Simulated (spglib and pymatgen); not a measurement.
Simulated powder pattern, Cu Kα, λ = 1.54184 Å (kinematic, ideal powder, no thermal factors, no anomalous dispersion; the 14 strongest lines at most, above 1 %, up to 2θ = 90°):

```tsv
2θ (°)	I/Imax (%)
15.22	93
21.59	24
25.37	31
26.52	30
30.72	100
33.55	35
34.45	45
44.00	68
46.82	24
54.62	22
57.05	14
61.15	20
72.64	25
80.90	18
```

Problem. Which structure gives this pattern?
A) KRb2ScBr6, Fm-3m (No. 225), a = b = c = 11.5964 Å, α = β = γ = 90.00°
B) Cs2ScTlBr6, Fm-3m (No. 225), a = b = c = 11.7553 Å, α = β = γ = 90.00°
C) K2ScTlBr6, Fm-3m (No. 225), a = b = c = 11.6421 Å, α = β = γ = 90.00°
D) KScTl2F6, Fm-3m (No. 225), a = b = c = 9.1699 Å, α = β = γ = 90.00°

Solution. C, K2ScTlBr6, Fm-3m (No. 225), a = b = c = 11.6421 Å, α = β = γ = 90.00°

Other candidates: Cs2ScTlBr6, DFT-relaxed, Materials Project mp-1112493; KScTl2F6, DFT-relaxed, Materials Project mp-1205684; KRb2ScBr6, DFT-relaxed, Materials Project mp-1114120.

Coordinates from mp-1111193 of the Materials Project (computed, not measured). (spglib and pymatgen; tolerance 0.01 Å.)
